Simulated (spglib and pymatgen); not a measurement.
## Yb₃Si₅: a form to analyse

Data:

```
Yb3Si5
1.0
    6.90923     0.00000     0.00000
   -3.45462     5.98357     0.00000
    0.00000     0.00000     4.23871
Yb Si
3 5
Direct
  0.00000   0.66407   0.00000
  0.66407   0.00000   0.00000
  0.33593   0.33593   0.00000
  0.66667   0.33333   0.50000
  0.33333   0.66667   0.50000
  0.00000   0.31773   0.50000
  0.31773   0.00000   0.50000
  0.68227   0.68227   0.50000
```

Task: Find the space group, the conventional cell and the occupied Wyckoff positions.

Result: Hexagonal, point group -6m2, Pearson symbol hP8; the primitive cell holds 8 atoms. Sites, in one of the equivalent choices of origin:

Space group P-62m (No. 189); a = b = 6.9092 Å, c = 4.2387 Å, α = β = 90.00°, γ = 120.00°

| atom | site | symmetry | x | y | z |
|---|---|---|---|---|---|
| Yb | 3f | m2m | 0.0000 | 0.6641 | 0.0000 |
| Si | 2d | -6.. | 0.3333 | 0.6667 | 0.5000 |
| Si | 3g | m2m | 0.6823 | 0.6823 | 0.5000 |

Structure: Materials Project mp-349, relaxed with DFT. Analysis: spglib and pymatgen, 0.01 Å.
